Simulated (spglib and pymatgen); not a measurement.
Simulated powder pattern, Cu Kα1, λ = 1.54056 Å (kinematic, ideal powder, no thermal factors, no anomalous dispersion; the 14 strongest lines at most, above 1 %, up to 2θ = 90°):

```json
[
 {"2θ (°)": "35.87", "I/Imax (%)": "53"},
 {"2θ (°)": "39.21", "I/Imax (%)": "44"},
 {"2θ (°)": "41.45", "I/Imax (%)": "14"},
 {"2θ (°)": "42.75", "I/Imax (%)": "55"},
 {"2θ (°)": "43.69", "I/Imax (%)": "38"},
 {"2θ (°)": "44.31", "I/Imax (%)": "100"},
 {"2θ (°)": "45.75", "I/Imax (%)": "50"},
 {"2θ (°)": "51.56", "I/Imax (%)": "38"},
 {"2θ (°)": "52.59", "I/Imax (%)": "17"},
 {"2θ (°)": "66.48", "I/Imax (%)": "17"},
 {"2θ (°)": "66.64", "I/Imax (%)": "13"},
 {"2θ (°)": "66.92", "I/Imax (%)": "12"},
 {"2θ (°)": "74.35", "I/Imax (%)": "14"},
 {"2θ (°)": "83.42", "I/Imax (%)": "25"}
]
```

Q: To which candidate does the pattern belong?
(A) CrCl3, R-3, hexagonal axes (No. 148), a = b = 5.9961 Å, c = 17.8852 Å, α = β = 90.00°, γ = 120.00°
(B) Cr3C2, Cmcm (No. 63), a = 2.8106 Å, b = 9.1828 Å, c = 6.8421 Å, α = β = γ = 90.00°
(C) CrTe2, P-3m1 (No. 164), a = b = 3.8633 Å, c = 6.1996 Å, α = β = 90.00°, γ = 120.00°
(D) CrF6, R-3, hexagonal axes (No. 148), a = b = 4.8048 Å, c = 13.1077 Å, α = β = 90.00°, γ = 120.00°

A: B, Cr3C2, Cmcm (No. 63), a = 2.8106 Å, b = 9.1828 Å, c = 6.8421 Å, α = β = γ = 90.00°

Other candidates: CrCl3, DFT-relaxed, Materials Project mp-567504; CrF6, DFT-relaxed, Materials Project mp-1391848; CrTe2, DFT-relaxed, Materials Project mp-685055.

The structure is the DFT-relaxed one (GGA, GGA+U or r2SCAN) of Materials Project entry mp-570112. Worked out with spglib and pymatgen to 0.01 Å.
